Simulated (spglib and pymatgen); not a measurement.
Space group P6₃/mmc (No. 194); a = 6.4064 Å, b = 6.4064 Å, c = 5.0916 Å, α = 90.00°, β = 90.00°, γ = 120.00°

```
atom  site  symmetry       x       y       z
----  ----  --------  ------  ------  ------
Mg      6h       mm2  0.1666  0.3332  0.2500
Sc      2d      -6m2  0.6667  0.3333  0.2500
```

List all atoms of the conventional cell.

8 atoms, in fractional coordinates:

```csv
atom,x,y,z
Mg,0.1667,0.3333,0.2500
Mg,0.1667,0.8333,0.2500
Mg,0.3333,0.1667,0.7500
Mg,0.6667,0.8333,0.2500
Mg,0.8333,0.1667,0.7500
Mg,0.8333,0.6667,0.7500
Sc,0.3333,0.6667,0.7500
Sc,0.6667,0.3333,0.2500
```

Structure: Materials Project mp-864937, relaxed with DFT. Analysis: spglib and pymatgen, 0.01 Å.
